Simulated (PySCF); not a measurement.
Gas-phase reaction: CH₂FCF₃ + 2 CF₄ → 2 C₂F₅ + 2 HF

Computed with PySCF and rigid-rotor harmonic-oscillator thermochemistry at 1 bar. † marks an energy on the PBE0/def2-TZVP geometry and frequencies; other levels use their own. MP2 freezes the core. 6-31G* has spherical d functions here. Open shells (unrestricted): C₂F₅ (multiplicity 2); the rest are closed-shell singlets. C₂F₅: computed as isolated molecules; such fragments, hydroxides, amides, oligomers or adducts are transient or little studied in the gas. MP2 isn't extrapolated to the basis-set limit; its ΔH°(298 K) is 499.5 kJ in def2-SVP and 449.6 kJ in def2-TZVPP. The harmonic model lacks anharmonicity and excited electronic states, which grow with temperature; levels with a mode under 35 cm⁻¹ are left out. Internal rotation in CH₂FCF₃, C₂F₅ is treated as a harmonic vibration of one conformer, which makes the entropy rough.

| level | ΔE electronic, kJ | ΔH°(298 K), kJ | ΔS°(298 K), J/K | ΔG°(600 K), kJ |
|---|---|---|---|---|
| HF/6-31G* | 486 | 463 | 190 | 345 |
| MP2/def2-TZVPP† | 468 | 450 | 189 | 332 |
| r2SCAN/def2-TZVP† | 444 | 426 | 189 | 309 |
| LDA/def2-TZVP† | 508 | 490 | 189 | 373 |
| ωB97M-V/def2-TZVP† | 478 | 460 | 189 | 343 |
| ωB97X-V/def2-TZVP† | 473 | 455 | 189 | 338 |
ΔH° is lowest at r2SCAN/def2-TZVP† and highest at LDA/def2-TZVP†. No reference value is set beside these.
